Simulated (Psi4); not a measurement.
H₂I₂Si, charge -1, doublet, geometry from GFN2-xTB (a state made from the parent by changing its charge; the spin is typed, not shown lowest) (core potentials on I) (a gas-phase anion, which may not be bound at this level); MN15/def2-SVP (Psi4).

Psi4 was given this input:
```
memory 2 GB

molecule {
-1 2
Si   -0.00024782   -0.26846674    0.00989948
I     2.69655740    0.05306073   -0.01444669
I    -2.69645401    0.05895204    0.01031632
H     0.00456522   -1.04473056    1.24278611
H    -0.00657583   -1.13341199   -1.16246897
}

set {
  basis def2-svp
  reference uks
}

energy('mn15')
print_variables()
```

Task: Write the output that Psi4 gives for this input, abridged.

Result: 
```
   => Loading Basis Set <=

    Name: DEF2-SVP
    Role: ORBITAL
    Keyword: BASIS

    !!!  WARNING: ECP capability is in beta. Please check occupations closely.  !!!

         ---------------------------------------------------------
                                   SCF
               by Justin Turney, Rob Parrish, Andy Simmonett
                          and Daniel G. A. Smith
                              UKS Reference
         ---------------------------------------------------------

  ==> Geometry <==

    Molecular point group: c2v
    Full point group: C2v

    Geometry (in Angstrom), charge = -1, multiplicity = 2:

       Center              X                  Y                   Z               Mass
    ------------   -----------------  -----------------  -----------------  -----------------
         SI           0.000000000000    -0.000000000000    -0.284547486638    27.976926534650
         I            0.000000000000    -2.696535739731     0.040146294893   126.904471900000
         I           -0.000000000000     2.696535739731     0.040146294893   126.904471900000
         H           -1.203457572880    -0.000000000000    -1.105710070524     1.007825032230
         H            1.203457572880     0.000000000000    -1.105710070524     1.007825032230

  Running in c2v symmetry.

  Rotational constants: A =      2.09206  B =      0.00912  C =      0.00911 [cm^-1]
  Rotational constants: A =  62718.48824  B =    273.40817  C =    273.08029 [MHz]
  Nuclear repulsion =  224.807984051795614

  Charge       = -1
  Multiplicity = 2
  Electrons    = 67
  Nalpha       = 34
  Nbeta        = 33

  ==> Algorithm <==

  SCF Algorithm Type is DF.
  DIIS enabled.
  MOM disabled.
  Fractional occupation disabled.
  Guess Type is SAD.
  Energy threshold   = 1.00e-06
  Density threshold  = 1.00e-06
  Integral threshold = 1.00e-12

  ==> Primary Basis <==

  Basis Set: DEF2-SVP
    Blend: DEF2-SVP
    Number of shells: 34
    Number of basis functions: 80
    Number of Cartesian functions: 85
    Spherical Harmonics?: true
    Max angular momentum: 2

  Core potential: DEF2-SVP
    Number of shells: 8
    Number of ECP primitives: 58
    Number of ECP core electrons: 56
    Max angular momentum: 3

  ==> DFT Potential <==

   => LibXC <=

    Version 7.1.2
    S. Lehtola, C. Steigemann, M. J. T. Oliveira, and M. A. L. Marques,  SoftwareX 7, 1–5 (2018) (10.1016/j.softx.2017.11.002)

   => Composite Functional: MN15 <=

   MN15 Hybrid Meta-GGA Exchange-Correlation Functional

    H. S. Yu, X. He, S. L. Li, and D. G. Truhlar, Chem. Sci. 7, 5032-5051, 2016

    Deriv               =              1
    GGA                 =           TRUE
    Meta                =           TRUE

    Exchange Hybrid     =           TRUE
    MP2 Hybrid          =          FALSE

   => Exchange Functionals <=

    1.0000   XC_HYB_MGGA_X_MN15

   => Exact (HF) Exchange <=

    0.4400               HF

   => Correlation Functionals <=

    1.0000   XC_MGGA_C_MN15

   => LibXC Density Thresholds  <==

    XC_MGGA_C_MN15:  1.00E-15
    XC_HYB_MGGA_X_MN15:  1.00E-15

   => Molecular Quadrature <=

    Radial Scheme          =       TREUTLER
    Pruning Scheme         =           NONE
    Nuclear Scheme         =       TREUTLER

    Blocking Scheme        =         OCTREE
    BS radius alpha        =              1
    Pruning alpha          =              1
    Radial Points          =             75
    Spherical Points       =            302
    Total Points           =         105053
    Total Blocks           =            874
    Max Points             =            256
    Max Functions          =             75
    Weights Tolerance      =       1.00E-15

   => Loading Basis Set <=

    Name: (DEF2-SVP AUX)
    Role: JKFIT
    Keyword: DF_BASIS_SCF

  ==> Integral Setup <==

  SCF_SUBTYPE=INCORE selected. In-core MEM_DF algorithm will be used.
  Using in-core AOs.

  ==> MemDFJK: Density-Fitted J/K Matrices <==

    J tasked:                   Yes
    K tasked:                   Yes
    wK tasked:                   No
    Algorithm:                 Core
    Schwarz Cutoff:           1E-12
    Mask sparsity (%):       6.7813
    Fitting Condition:        1E-10

   => Auxiliary Basis Set <=

  Basis Set: (DEF2-SVP AUX)
    Blend: DEF2-UNIVERSAL-JKFIT
    Number of shells: 142
    Number of basis functions: 600
    Number of Cartesian functions: 813
    Spherical Harmonics?: true
    Max angular momentum: 5

  Minimum eigenvalue in the overlap matrix is 1.0673725605E-02.
  Reciprocal condition number of the overlap matrix is 2.8553007966E-03.
    Using symmetric orthogonalization.

  ==> Pre-Iterations <==

  SCF Guess: Superposition of Atomic Densities via on-the-fly atomic UHF (no occupation information).

   -------------------------
    Irrep   Nso     Nmo
   -------------------------
     A1        31      31
     A2        10      10
     B1        16      16
     B2        23      23
   -------------------------
    Total      80      80
   -------------------------

  ==> Iterations <==

                           Total Energy        Delta E     RMS |[F,P]|

   @DF-UKS iter SAD:  -878.35385097747076   -8.78354e+02   0.00000e+00
   @DF-UKS iter   1:  -884.22228157051575   -5.86843e+00   1.51468e-02 ADIIS/DIIS
   @DF-UKS iter   2:  -884.36322022921024   -1.40939e-01   1.35314e-02 ADIIS/DIIS
   @DF-UKS iter   3:  -884.50777706091174   -1.44557e-01   1.31332e-03 ADIIS/DIIS
   @DF-UKS iter   4:  -884.50936426890803   -1.58721e-03   7.43126e-04 ADIIS/DIIS
   @DF-UKS iter   5:  -884.51020611814249   -8.41849e-04   6.04573e-05 DIIS
   @DF-UKS iter   6:  -884.51021302821698   -6.91007e-06   1.67506e-05 DIIS
   @DF-UKS iter   7:  -884.51021374673667   -7.18520e-07   5.40189e-06 DIIS
   @DF-UKS iter   8:  -884.51021389658820   -1.49852e-07   2.09208e-06 DIIS
   @DF-UKS iter   9:  -884.51021391617871   -1.95905e-08   6.74664e-07 DIIS
  Energy and wave function converged.

  ==> Post-Iterations <==

   Electrons on quadrature grid:
      Nalpha   =   34.0000024366 ; deviation = 2.437e-06
      Nbeta    =   32.9999991941 ; deviation = -8.059e-07
      Ntotal   =   67.0000016307 ; deviation = 1.631e-06

   @Spin Contamination Metric:   3.057101713E-03
   @S^2 Expected:                7.500000000E-01
   @S^2 Observed:                7.530571017E-01
   @S   Expected:                5.000000000E-01
   @S   Observed:                5.000000000E-01

    Orbital Energies [Eh]
    ---------------------

    Alpha Occupied:

[...]
      14A1    -0.046855

    Alpha Virtual:

[...]
      23B2    55.867238

    Beta Occupied:

[...]
    Beta Virtual:

[...]
    Final Occupation by Irrep:
             A1    A2    B1    B2
    DOCC [    13,    4,    6,   10 ]
    SOCC [     1,    0,    0,    0 ]
    NA   [    14,    4,    6,   10 ]
    NB   [    13,    4,    6,   10 ]

  @DF-UKS Final Energy:  -884.51021391617871

   => Energetics <=

    Nuclear Repulsion Energy =            224.8079840517956143
    One-Electron Energy =               -1898.2014970020727560
    Two-Electron Energy =                 825.5840232723268173
    DFT Exchange-Correlation Energy =     -36.7007242382283039
    Empirical Dispersion Energy =           0.0000000000000000
    VV10 Nonlocal Energy =                  0.0000000000000000
    Total Energy =                       -884.5102139161787136

  UHF NO Occupations:
  HONO-2 :   13 A1 1.9995301
  HONO-1 :    6 B1 1.9994833
  HONO-0 :   14 A1 1.0000000
  LUNO+0 :    7 B1 0.0005167
  LUNO+1 :   15 A1 0.0004699
  LUNO+2 :   11 B2 0.0003142
  LUNO+3 :   12 B2 0.0001070

Computation Completed

Properties will be evaluated at   0.000000,   0.000000,   0.000000 [a0]

Properties computed using the SCF density matrix

 Multipole Moments:

 ------------------------------------------------------------------------------------
     Multipole            Electronic (a.u.)      Nuclear  (a.u.)        Total (a.u.)
 ------------------------------------------------------------------------------------

 L = 1.  Multiply by 2.5417464519 to convert [e a0] to [Debye]
 Dipole X            :          0.0000000            0.0000000            0.0000000
 Dipole Y            :          0.0000000            0.0000000            0.0000000
 Dipole Z            :          7.9384627           -7.9137388            0.0247239
 Magnitude           :                                                    0.0247239

 ------------------------------------------------------------------------------------

  Variable Map:
  ----------------------------------------------------------------------------
[...]
  Array Variable Map:
  ----------------------------------------------------------------------------
[...]
[...]
```
